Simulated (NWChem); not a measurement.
System meant: CF₃NOSn; SMILES [Sn]([F])([N]=C=O)([F])[F]

The following NWChem deck was run.

```
start job
memory heap 200 mb stack 900 mb global 1100 mb
geometry units angstroms noautoz
  O      0.186757     3.652863    -0.024089
  C     -0.149284     2.542259     0.012500
  N     -0.579753     1.409829     0.059120
  Sn    -0.028569    -0.484076     0.003907
  F      0.662071    -0.965958    -1.707041
  F     -1.529041    -1.598165     0.360246
  F      1.312527    -0.867796     1.304877
end
basis spherical
  * library def2-svp
end
ecp
  Sn library def2-ecp
end
dft
  xc pbe0
  iterations 4
  mulliken
end
task dft energy
```

End of the output:

```
    Atom       Charge   Shell Charges
 -----------   ------   -------------------------------------------------------
    1 O    8     8.06   1.97  0.92  0.63  2.67  1.82  0.04
    2 C    6     5.85   1.97  0.60  0.25  1.77  0.98  0.27
    3 N    7     7.29   1.97  0.76  0.48  2.26  1.79  0.04
    4 Sn  22    20.97   1.17  0.75  0.62  0.26  3.01  2.83  1.09  0.52  9.53  1.20
    5 F    9     9.28   1.98  1.04  0.80  3.18  2.28  0.00
    6 F    9     9.27   1.98  1.03  0.80  3.18  2.27  0.00
    7 F    9     9.28   1.98  1.04  0.80  3.18  2.28  0.00

 center of mass
 --------------
 x =   0.00380193 y =  -0.10402792 z =  -0.00063499

 moments of inertia (a.u.)
 ------------------
        1844.912746623802          -0.000000000000           0.000000000000
          -0.000000000000         646.630020309043           0.000000000000
           0.000000000000           0.000000000000        1847.116511339520

     Multipole analysis of the density
     ---------------------------------

     L   x y z        total         alpha         beta         nuclear
     -   - - -        -----         -----         ----         -------
     0   0 0 0     -0.000000    -35.000000    -35.000000     70.000000

     1   1 0 0     -0.074517     -0.212384     -0.212384      0.350251
     1   0 1 0      0.234006    -12.498043    -12.498043     25.230091
     1   0 0 1      0.014816      0.049277      0.049277     -0.083738

     2   2 0 0    -42.760015    -98.488244    -98.488244    154.216473
     2   1 1 0     -0.689283      0.450755      0.450755     -1.590793
     2   1 0 1      0.045437      0.071569      0.071569     -0.097701
     2   0 2 0    -45.809634   -385.456894   -385.456894    725.104153
     2   0 1 1      0.112810     -0.091865     -0.091865      0.296540
     2   0 0 2    -42.454275    -97.556162    -97.556162    152.658050

 ------------------------------------------------------------------------
 dft energy failed                                                                                  0
 ------------------------------------------------------------------------
 ------------------------------------------------------------------------
  current input line :
    23: task dft energy
 ------------------------------------------------------------------------
 ------------------------------------------------------------------------
 This type of error is most commonly associated with calculations not reaching convergence criteria
 ------------------------------------------------------------------------
 For more information see the NWChem manual at https://nwchemgit.github.io

0:dft energy failed:Received an Error in Communication
```

Problem. Find the fault in this run and fix the input.

Solution. Convergence was not reached. Cause: the SCF was allowed too few iterations. This input runs:
```
start job
memory heap 200 mb stack 900 mb global 1100 mb
geometry units angstroms noautoz
  O      0.186757     3.652863    -0.024089
  C     -0.149284     2.542259     0.012500
  N     -0.579753     1.409829     0.059120
  Sn    -0.028569    -0.484076     0.003907
  F      0.662071    -0.965958    -1.707041
  F     -1.529041    -1.598165     0.360246
  F      1.312527    -0.867796     1.304877
end
basis spherical
  * library def2-svp
end
ecp
  Sn library def2-ecp
end
dft
  xc pbe0
  iterations 150
  mulliken
end
task dft energy
```
It converges to -681.16636 Ha (PBE0/def2-SVP with def2 effective core potentials on Sn).
